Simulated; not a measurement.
# Formation energy and levels of the hydrogen on a lattice site H_O in Li5AuO4 (C2/m)

Wanted: the transition levels of a hydrogen on a lattice site in Li5AuO4 (C2/m), from a cell of 80 host atoms with 1 O taken out and 1 H put in.

Calculated with an electronic-structure code; place-levels on HSE06 runs: charge-transition levels and formation energies with image-charge correction and potential alignment at the atomic sites.

In doubt: the hybrid run may have settled on a false gap or state (in some of the runs), so the values of those runs are not to be relied on.

### Step 1. The structure

The cell holds 80 atoms: 40 Li, 8 Au, 31 O and 1 H. Cell: a = 9.403 Å, b = 9.404 Å, c = 9.396 Å, α = 90.0°, β = 102.9°, γ = 90.0°. It derives from Li5AuO4 (space group C2/m). Nearest the centre at fractional (0.378, 0.647, 0.625): H38 at 0.00 Å, Li65 at 1.93 Å, Li28 at 1.94 Å, Li24 at 1.95 Å, Li61 at 1.99 Å, Au71 at 2.00 Å, Li30 at 2.03 Å, O34 at 2.77 Å.

Coordinates:

```xyz
80
Lattice="9.4027 0.0000 -0.0255 0.0000 9.4041 0.0000 -2.0756 0.0000 9.1636" Properties=species:S:1:pos:R:3 pbc="T T T"
Li   -0.5189    7.4521    2.2909
Li    1.8318    2.7501    2.2845
Li    0.0000    2.6571    0.0000
Li    2.3507    7.3591   -0.0064
Li    0.0000    6.7470    0.0000
Li    2.3507    2.0449   -0.0064
Li   -0.5189    1.9519    2.2909
Li    1.8318    6.6540    2.2845
Li    0.0000    0.0000    0.0000
Li    2.3507    4.7020   -0.0064
Au   -0.5189    4.7020    2.2909
Au    1.8318    0.0000    2.2845
O     0.9429    8.0179    1.1430
O     3.2936    3.3159    1.1366
O     0.3699    3.3159    3.4324
O     2.7206    8.0179    3.4260
O     0.9429    1.3861    1.1430
O     3.2936    6.0882    1.1366
O     0.3699    6.0882    3.4324
O     2.7206    1.3861    3.4260
Li   -1.5567    7.4521    6.8727
Li    0.7940    2.7501    6.8663
Li   -1.0378    2.6571    4.5818
Li    1.3129    7.3591    4.5754
Li   -1.0378    6.7470    4.5818
Li    1.3129    2.0449    4.5754
Li   -1.5567    1.9519    6.8727
Li    0.7940    6.6540    6.8663
Li   -1.0378    0.0000    4.5818
Li    1.3129    4.7020    4.5754
Au   -1.5567    4.7020    6.8727
Au    0.7940    0.0000    6.8663
O    -0.0949    8.0179    5.7248
O     2.2558    3.3159    5.7184
O    -0.6679    3.3159    8.0142
O     1.6828    8.0179    8.0078
O    -0.0949    1.3861    5.7248
H     2.2558    6.0882    5.7184
O    -0.6679    6.0882    8.0142
O     1.6828    1.3861    8.0078
Li    4.1824    7.4521    2.2782
Li    6.5331    2.7501    2.2718
Li    4.7013    2.6571   -0.0127
Li    7.0520    7.3591   -0.0191
Li    4.7013    6.7470   -0.0127
Li    7.0520    2.0449   -0.0191
Li    4.1824    1.9519    2.2782
Li    6.5331    6.6540    2.2718
Li    4.7013    0.0000   -0.0127
Li    7.0520    4.7020   -0.0191
Au    4.1824    4.7020    2.2782
Au    6.5331    0.0000    2.2718
O     5.6443    8.0179    1.1303
O     7.9950    3.3159    1.1239
O     5.0713    3.3159    3.4197
O     7.4219    8.0179    3.4133
O     5.6443    1.3861    1.1303
O     7.9950    6.0882    1.1239
O     5.0713    6.0882    3.4197
O     7.4219    1.3861    3.4133
Li    3.1446    7.4521    6.8599
Li    5.4953    2.7501    6.8536
Li    3.6635    2.6571    4.5691
Li    6.0142    7.3591    4.5627
Li    3.6635    6.7470    4.5691
Li    6.0142    2.0449    4.5627
Li    3.1446    1.9519    6.8599
Li    5.4953    6.6540    6.8536
Li    3.6635    0.0000    4.5691
Li    6.0142    4.7020    4.5627
Au    3.1446    4.7020    6.8599
Au    5.4953    0.0000    6.8536
O     4.6065    8.0179    5.7121
O     6.9572    3.3159    5.7057
O     4.0334    3.3159    8.0015
O     6.3841    8.0179    7.9951
O     4.6065    1.3861    5.7121
O     6.9572    6.0882    5.7057
O     4.0334    6.0882    8.0015
O     6.3841    1.3861    7.9951
```

Screening for the image-charge correction: ε∞ = principal values (3.02, 4.18, 4.33), ε0 = principal values (5.41, 8.74, 10.09), from a response run on this crystal (DFPT, PBEsol) at that run's own cell.

The cell's shortest repeat is 9.4 Å.

### Step 2. What was run first

Levels follow from differences of total energies between charge states, each relaxed by itself.

Each atom starts 0.05 Å or so off its site in a random direction. Forces are taken at one point at (¼, ¼, ¼). The cell holds 1 electron more than the neutral one, with a uniform background that keeps it neutral on the whole.

One state's input; the others differ in charge, spin, start and seed, and in occupations where the table says so.

Input file qm1.relax/input.yaml:

```yaml
crystal:
  lattice:
    - [4.70134262, 0.0, -0.01274326]
    - [0.0, 9.40405317, 0.0]
    - [-1.03781253, 0.0, 4.58179354]
  atoms:
    - { symbol: Li, position: [0.0, 0.792435, 0.5] }
    - { symbol: Li, position: [0.5, 0.292435, 0.5] }
    - { symbol: Li, position: [0.0, 0.282546, 0.0] }
    - { symbol: Li, position: [0.5, 0.782546, 0.0] }
    - { symbol: Li, position: [0.0, 0.717454, 0.0] }
    - { symbol: Li, position: [0.5, 0.217454, 0.0] }
    - { symbol: Li, position: [0.0, 0.207565, 0.5] }
    - { symbol: Li, position: [0.5, 0.707565, 0.5] }
    - { symbol: Li, position: [0.0, 0.0, 0.0] }
    - { symbol: Li, position: [0.5, 0.5, 0.0] }
    - { symbol: Au, position: [0.0, 0.5, 0.5] }
    - { symbol: Au, position: [0.5, 0.0, 0.5] }
    - { symbol: O, position: [0.255797, 0.852602, 0.250181] }
    - { symbol: O, position: [0.755797, 0.352602, 0.250181] }
    - { symbol: O, position: [0.244203, 0.352602, 0.749819] }
    - { symbol: O, position: [0.744203, 0.852602, 0.749819] }
    - { symbol: O, position: [0.255797, 0.147398, 0.250181] }
    - { symbol: O, position: [0.755797, 0.647398, 0.250181] }
    - { symbol: O, position: [0.244203, 0.647398, 0.749819] }
    - { symbol: O, position: [0.744203, 0.147398, 0.749819] }
  supercell: [2, 1, 2]
  defects: [{ substitution: { at: 37, symbol: H } }]
total_charge: -1
basis:
  ecutwfc: 420
  xc_grid: 2
hamiltonian:
  xc: pbesol
kpoints:
  mp_grid: { grid: [1, 1, 1], shift: [0.25, 0.25, 0.25] }
scf:
  occupations: { method: fixed }
  max_iter: 60
output:
  forces: true
  charged_corrections:
    epsilon: [[3.54, 0.0, 0.64], [0.0, 4.18, 0.0], [0.64, 0.0, 3.81]]
    static_epsilon: [[7.29, 0.0, 2.29], [0.0, 8.74, 0.0], [2.29, 0.0, 8.21]]
    defect_position: [0.377899, 0.647398, 0.62509]
relax:
  f_tol: 0.02
  max_steps: 60
  random_displacement: { amplitude: 0.05, seed: 3479 }
checkpoint:
  write: "../qm1.relax.run"
  compress: false
  write_wavefunctions: true
  write_every: 100000
```

Launch:

```
$ dft run input.yaml --threads 10 --pin off --max-ram 56524MiB --backend cuda --events-out ev --progress --plain --runs-dir out
```

Exact exchange opens the gap and lessens the self-interaction that spreads bound carriers; this run is a single point that starts from the saved hybrid relaxation.

The run of this state that the levels use, under HSE06:

Input file qm1.hybq/input.yaml:

```yaml
crystal:
  checkpoint: "../qm1.hrelax.run"
  host: checkpoint
total_charge: -1
basis:
  ecutwfc: 420
  xc_grid: 2
hamiltonian:
  xc: hse06
kpoints:
  mp_grid: { grid: [1, 1, 1], shift: [0.25, 0.25, 0.25] }
scf:
  occupations: { method: fixed }
  max_iter: 60
output:
  forces: true
  charged_corrections:
    epsilon: [[3.54, 0.0, 0.64], [0.0, 4.18, 0.0], [0.64, 0.0, 3.81]]
    static_epsilon: [[7.29, 0.0, 2.29], [0.0, 8.74, 0.0], [2.29, 0.0, 8.21]]
    defect_position: [0.377899, 0.647398, 0.62509]
  eigenvalues: true
  eigenstates: { localisation: true }
  populations: true
checkpoint:
  read: "../qm1.hrelax.run"
  write: "../qm1.hybq.run"
  compress: false
  write_wavefunctions: false
  write_every: 100000
```

Relaxations under PBEsol at one point at (¼, ¼, ¼); times on 1 × NVIDIA H100 80GB HBM3 with 10 threads of AMD EPYC 7R13 (Zen 3), shared host:

```csv
charge,moment (μB),occupations,outcome,steps,largest displacement against the far atoms (Å),time
−1,0,fixed,converged,8,0.32,9.3 s
0,1,fixed,converged,7,0.23,10 s
+1,0,fixed,converged,8,0.36,8 s
+2,1,fixed,converged,7,0.35,11 s
```

Relaxations under HSE06 at the zone centre alone; times on 1 × NVIDIA H100 80GB HBM3 with 10 threads of AMD EPYC 7R13 (Zen 3), shared host:

```csv
charge,moment (μB),occupations,outcome,steps,largest displacement against the far atoms (Å),time
−1,0,fixed,converged,8,0.61,29 s
0,1,fixed,converged,5,0.24,26 s
+1,0,fixed,converged,7,0.33,23 s
+2,1,fixed,converged,5,0.33,28 s
```

Single points under HSE06 at one point at (¼, ¼, ¼); times on 1 × NVIDIA H100 80GB HBM3 with 10 threads of AMD EPYC 7R13 (Zen 3), shared host:

```csv
charge,moment (μB),occupations,outcome,time
−1,0,fixed,converged,9.4 s
0,1,fixed,converged,25 s
+1,0,fixed,converged,9.2 s
+2,1,fixed,converged,55 s
```

Distances (Å) from H38 to the nearest atoms after relaxation with HSE06:

```csv
charge,moment (μB),1.,2.,3.,4.,5.,6.
−1,0,Li 1.70,Li 1.82,Li 1.88,Li 1.88,Au 2.35,Li 2.44
0,1,Au 1.72,Li 2.06,Li 2.07,Li 2.15,Li 2.22,Li 2.30
+1,0,Au 1.60,Li 2.17,Li 2.18,Li 2.21,Li 2.38,O 2.54
+2,1,Au 1.60,Li 2.16,Li 2.18,Li 2.20,Li 2.37,O 2.54
```

### Step 3. place-levels, HSE06

A charged cell interacts with its images and the background, and its potential has another zero than the host's. place-levels removes the first by a point-charge model, screened by the static dielectric constant since the ions have relaxed around the charge, and the second by comparing potentials at atoms far from the defect.

The host is a run of the defect-free crystal in the same cutoffs, grids and k-points, so that basis and sampling errors cancel in part in the differences. The host is run in a cell of 20 atoms on a matching mesh. Its band edges are searched through the zone by a band path, so the gap is smaller than, or equal to, that on the mesh. Chemical potentials are energies per atom of O (O2 molecule) and H (H2 molecule), run with the same functional and cutoff.

Input file levels.hybq.yaml:

```yaml
host:
  run: host.hybq.run
states: [qm1.hybq.run, q0_M1.hybq.run, qp1.hybq.run, qp2_M1.hybq.run]
geometry_from:
  qm1.hybq.run: qm1.hrelax.run
  q0_M1.hybq.run: q0_M1.hrelax.run
  qp1.hybq.run: qp1.hrelax.run
  qp2_M1.hybq.run: qp2_M1.hrelax.run
  host.hybq.run: host.hrelax.run
chemical_potentials:
  O:
    energy: -564.676429
    dataset: "<sha256 of the dataset>"
  H:
    energy: -15.897708
    dataset: "<sha256 of the dataset>"
```

Launch:

```
$ dft place-levels levels.hybq.yaml -- --threads 10 --pin off --max-ram 56524MiB
```

Numbers of over 12 decimals in the logs are rounded to 6 here.

Output:

```text
[... repeated set-up lines and file paths are left out, and long positions are rounded to six places ...]
(+2/+1) 0.017 eV beneath the valence edge (-0.487 eV without the band-filling correction), in the valence band
(+1/0) 2.805 eV above the valence edge, 1.114 eV under the conduction edge
(0/-1) 3.658 eV above the valence edge, 0.261 eV under the conduction edge
formation energy of charge +2: +0.547 eV with the Fermi level at the valence edge
formation energy of charge +1: +0.531 eV with the Fermi level at the valence edge
formation energy of charge 0: +3.336 eV with the Fermi level at the valence edge
formation energy of charge -1: +6.994 eV with the Fermi level at the valence edge
  edges by hse06, gap 3.919 eV; the host is sampled to repeats of 13.29 Å
  the defect's cells are sampled to repeats of 13.29 Å, like sampling
  charge +2: -131060.3535 eV with its correction of +0.638 eV, at epsilon [[7.29, 0, 2.29], [0, 8.74, 0], [2.29, 0, 8.21]], aligned at sites: -0.2455 eV, mean over 38 atomic sites at or beyond 4.70 Å from the host's site at [0.3786, 0.6468, 0.6258] by the [...]
  charge +1: -131056.4881 eV with its correction of +0.200 eV, at epsilon [[7.29, 0, 2.29], [0, 8.74, 0], [2.29, 0, 8.21]], aligned at sites: -0.0824 eV, mean over 38 atomic sites at or beyond 4.70 Å from the host's site at [0.3786, 0.6468, 0.6258] by the [...]
  charge 0: +0.000 eV for its dipole among its images, +0.030 omitted
  charge -1: -131041.3210 eV with its correction of +0.544 eV, at epsilon [[7.29, 0, 2.29], [0, 8.74, 0], [2.29, 0, 8.21]], aligned at sites: -0.0288 eV, mean over 38 atomic sites at or beyond 4.70 Å from the host's site at [0.3786, 0.6468, 0.6258] by the [...]
  of the host: (host) hybrid's levels can ripple along a path where its exchange mesh is coarse, and an extremum then takes the crest, of which none of its warnings tells: converge the edges in the exchange mesh (kpoints.mp_grid)
  of states[3] (qp2_M1.hybq.run): how wide its charge is, is not read beside other atoms or cores, and a band state would take no correction. [...]
  of states[2] (qp1.hybq.run): how wide its charge is, is not read beside other atoms or cores, and a band state would take no correction. [...]
  of states[1] (q0_M1.hybq.run): stability_check_not_made; of the run under geometry_from: stability_check_not_made
  of states[0] (qm1.hybq.run): how wide its charge is, is not read beside other atoms or cores, and a band state would take no correction. [...]
```

Elapsed: 0.26 s, on 10 threads of AMD EPYC 7R13 (Zen 3), shared host.

Levels between the charges placed, in eV above the valence top:

```csv
,gap (eV),(+2/+1),(+1/0),(0/−1)
HSE06,3.92,-0.02,2.80,3.66
```

Corrections by state:

```csv
charge,moment (μB),image terms and alignment (eV),band filling (eV),ε used,"over the lowest of its charge, as the program ranks them, band filling apart (eV)"
+2,1.0,0.638,-0.470,"principal values (5.41, 8.74, 10.09)",0.000
+1,0.0,0.200,-,"principal values (5.41, 8.74, 10.09)",0.000
0,1.0,0.000,-,-,0.000
−1,0.0,0.544,-,"principal values (5.41, 8.74, 10.09)",0.000
```

From the program's caveats on the states, each cut to its opening words:

- charge +2 (1 μB), +1, −1: how wide its charge is, is not read beside other atoms or cores, and a band state would take no correction
- charge +2 (1 μB): a band-filling correction moves a carrier to the host's band edge, which changes its energy by -0.470 eV
- charge +2 (1 μB): its alignment with the host at atomic sites is doubtful: the mean over the far sites moves by +0.0957 eV from their farther parts to their nearer, more than [...]
- charge +2 (1 μB): its displacements don't fall off away from the defect: farther atoms stand 0.019 Å off the host's places
- charge +2 (1 μB): flagged: frontier gap under zero transfer term shift
- charge +2 (1 μB): flagged: gap may close across zone
- charge +2 (1 μB), 0 (1 μB): flagged: stability check not made
- charge +1: its displacements don't fall off away from the defect: farther atoms stand 0.015 Å off the host's places
- charge −1: its alignment with the host at atomic sites is doubtful: the mean over the far sites moves by -0.0645 eV from their farther parts to their nearer, more than [...]
- charge −1: the far atoms show a dipole or second moment of the defect's charge, for which the correction takes or leaves out 0.246 eV: further moments aren't read, and [...]
- charge −1: its displacements don't fall off away from the defect: farther atoms stand 0.044 Å off the host's places

Chemical potentials of the elements' reference phases, run alike. Formation energy by charge state (elemental references; gap 3.92 eV):

```csv
charge,at valence top (eV),at conduction bottom (eV),correction included (eV)
+2,0.55,8.38,0.17
+1,0.53,4.45,0.20
0,3.34,3.34,0.00
−1,6.99,3.07,0.54
```

| Fermi level (eV) | lowest formation energy (eV) |
| --- | --- |
| 0.00 | 0.53 |
| 0.36 | 0.89 |
| 0.71 | 1.24 |
| 1.07 | 1.60 |
| 1.42 | 1.95 |
| 1.78 | 2.31 |
| 2.14 | 2.67 |
| 2.49 | 3.03 |
| 2.85 | 3.34 |
| 3.21 | 3.34 |
| 3.56 | 3.34 |
| 3.92 | 3.07 |

The lowest state changes at 2.80 eV (+1/0) and 3.66 eV (0/−1) above the valence top.

### Step 4. Results

| Item | Value |
| --- | --- |
| gap of the host | 3.92 eV (HSE06) |
| level (plus 2/plus 1) | 0.02 eV below the valence top (-0.49 eV above the valence top without the band-filling term) |
| level (plus 1/0) | 2.80 eV above the valence top |
| level (0/minus 1) | 3.66 eV above the valence top |
| lowest of the charges placed, just above the valence top (0.02 eV) | +1 |
| lowest of the charges placed, just below the conduction bottom (0.02 eV) | −1 |
| lowest formation energy at mid-gap of the charges run, elemental references | 2.49 eV |

**Reading.** Of the charges placed (−1, 0, +1 and +2), the lowest changes at 2.80 eV (+1/0) and 3.66 eV (0/−1) above the valence top, in a gap of 3.92 eV. (0/−1) lies nearer to a band edge than the share of the finite-size correction in it (0.54 eV), and that correction holds for a localised charge alone. Charges below −1 were not placed, so these runs say nothing of levels that involve them. States placed: +2 at 1 μB; +1 at 0 μB; 0 at 1 μB; −1 at 0 μB. Other spin states or structures, where not listed, weren't placed. The program finds carriers beyond a band edge of the host and adds a band-filling term at charge +2 (-0.47 eV); steps to such a charge show no bound level, and a defect level inside a band would be read the same way. H is taken at its element; compounds, which aren't counted here, bound the chemical potentials and would shift these formation energies. The program doubts the alignment of potentials for at least one state, a sign that the cell is small. What this leaves open: one k-point off the zone centre stands for the whole zone; where a gas molecule sets a chemical potential or the host's formation energy, its binding is uncorrected; spin–orbit coupling, which can matter with heavy atoms, is left out.

[Logs are printed without paths, hosts, clocks, repeated set-up lines and the standing remarks that a program may print on its own settings, such as how far it seeks lower states.]

[Hosts, paths, dates, database ids (printed as entryN), source tags and the programs' standing remarks are cut or masked in the printed files.]

[Where a table of states has a column of steps, it counts the stored structures, which are thinned; the runs took as many ionic steps or more.]

[A defect's name tells the site on which it was built; relaxed atoms can leave that site.]

[For some hosts the program warned that the k-mesh of the response run may be too coarse for force constants and the static dielectric constant; such warnings are not shown here.]
